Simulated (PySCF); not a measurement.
Gas-phase reaction: ZrCl4.H2O + 2 O → ZrOCl2 + 2 OH + Cl2

Computed with PySCF and rigid-rotor harmonic-oscillator thermochemistry at 1 bar. † marks an energy on the PBE0/def2-TZVP geometry and frequencies. MP2 and CCSD(T) freeze the core. Open shells (unrestricted): O (multiplicity 3), OH (multiplicity 2); the rest are closed-shell singlets. Spin-orbit splitting is ignored; it lowers the true energy and changes the entropy of O, OH. Zr: scalar-relativistic def2 core potential, no spin-orbit coupling. Adducts (ZrCl4.H2O) have no counterpoise correction, and HF, PBE, BLYP, B3LYP and PBE0 lack dispersion. ZrCl4.H2O, ZrOCl2: computed as isolated molecules; such fragments, hydroxides, amides, oligomers or adducts are transient or little studied in the gas. MP2 isn't extrapolated to the basis-set limit. CCSD(T) isn't extrapolated to the basis-set limit. Warning, large T1 diagnostic: ZrOCl2 (CCSD(T)/def2-SVP†).

| level | ΔH°(298 K), kJ |
|---|---|
| CCSD(T)/def2-SVP† | 239 |
| HF/def2-TZVP† | ? |
| MP2/def2-SVP† | 207 |
| MP2/def2-TZVPP† | ? |
| PBE0/def2-QZVP† | ? |
| r2SCAN/def2-TZVP† | 129 |
| LDA/def2-TZVP† | 57 |
| ωB97X-V/def2-TZVP† | ? |

**Question.** Some entries are withheld; supply them.

**Answer.** 
- HF/def2-TZVP†, ΔH°(298 K), kJ: 395
- MP2/def2-TZVPP†, ΔH°(298 K), kJ: 133
- PBE0/def2-QZVP†, ΔH°(298 K), kJ: 118
- ωB97X-V/def2-TZVP†, ΔH°(298 K), kJ: 138
